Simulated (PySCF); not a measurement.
Gas-phase reaction: 2 AlCH3 + CH4 = 2 AlH3 + C3H4 (allene)

Computed with PySCF and rigid-rotor harmonic-oscillator thermochemistry at 1 bar. † marks an energy on the PBE0/def2-TZVP geometry and frequencies; other levels use their own. MP2 and CCSD(T) freeze the core. 6-31G* has spherical d functions here. All species are closed-shell singlets. AlCH3, AlH3: computed as isolated molecules; such fragments, hydroxides, amides, oligomers or adducts are transient or little studied in the gas. MP2 isn't extrapolated to the basis-set limit; its ΔH°(298 K) is 149.9 kJ in def2-SVP and 161.0 kJ in def2-TZVPP. CCSD(T) isn't extrapolated to the basis-set limit; its ΔH°(298 K) is 156.4 kJ in def2-SVP and 164.7 kJ in def2-TZVPP. The harmonic model lacks anharmonicity and excited electronic states, which grow with temperature; levels with a mode under 35 cm⁻¹ are left out.

ΔH° and ΔS° at 298 K: CCSD(T)/def2-TZVPP† 165 kJ, -9 J/K; HF/6-31G* 139 kJ, -8 J/K; MP2/def2-SVP† 150 kJ, -9 J/K; PBE/def2-SVP 153 kJ, -9 J/K.

Problem. With the heat capacities included, give log10 K (1 bar) at 600, 800, 1000, 1600, 2500 K from CCSD(T)/def2-TZVPP†, HF/6-31G*, MP2/def2-SVP†, PBE/def2-SVP.

Solution. 
```
T (K)  CCSD(T)/def2-TZVPP†  HF/6-31G*  MP2/def2-SVP†  PBE/def2-SVP
-----  -------------------  ---------  -------------  ------------
600                  -14.7      -12.4          -13.4         -13.7
800                  -11.0       -9.2          -10.0         -10.2
1000                  -8.7       -7.3           -7.9          -8.1
1600                  -5.2       -4.2           -4.7          -4.8
2500                  -2.9       -2.2           -2.6          -2.7
```
